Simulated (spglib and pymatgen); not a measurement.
**Nd$_{2}$BC structure problem**

Space group C2/m (No. 12); a = 13.3106 Å, b = 3.6802 Å, c = 9.5723 Å, α = 90.00°, β = 131.33°, γ = 90.00°

```json
[
 {"atom": "Nd", "site": "4i", "symmetry": "m", "x": "0.2077", "y": "0.0000", "z": "0.6188"},
 {"atom": "Nd", "site": "4i", "symmetry": "m", "x": "0.4415", "y": "0.0000", "z": "0.1408"},
 {"atom": "B", "site": "4i", "symmetry": "m", "x": "0.0745", "y": "0.0000", "z": "0.1076"},
 {"atom": "C", "site": "4i", "symmetry": "m", "x": "0.1270", "y": "0.0000", "z": "0.3022"}
]
```

Problem. Which reflections appear in the electron diffraction pattern down [1 -1 0]?

Solution. one of each Friedel pair, out to 0.68 1/Å (kinematic intensities, thin crystal, no double diffraction; above 0.5 % of the strongest):

| hkl | g (1/Å) | d (Å) | I (%) |
|---|---|---|---|
| 002 | 0.278 | 3.594 | 3.9 |
| 110 | 0.290 | 3.454 | 7.3 |
| 1 1 -1 | 0.291 | 3.434 | 48 |
| 111 | 0.349 | 2.868 | 13 |
| 1 1 -2 | 0.353 | 2.834 | 100 |
| 003 | 0.417 | 2.396 | 1.1 |
| 112 | 0.445 | 2.247 | 46 |
| 1 1 -3 | 0.450 | 2.220 | 6.3 |
| 004 | 0.556 | 1.797 | 90 |
| 113 | 0.560 | 1.787 | 58 |
| 2 2 -1 | 0.564 | 1.773 | 7.8 |
| 1 1 -4 | 0.566 | 1.768 | 9.9 |
| 2 2 -2 | 0.582 | 1.717 | 2.2 |
| 221 | 0.626 | 1.598 | 56 |
| 2 2 -3 | 0.632 | 1.583 | 65 |
| 114 | 0.683 | 1.463 | 1.7 |

Structure: Materials Project mp-864790, relaxed with DFT. Analysis: spglib and pymatgen, 0.01 Å.
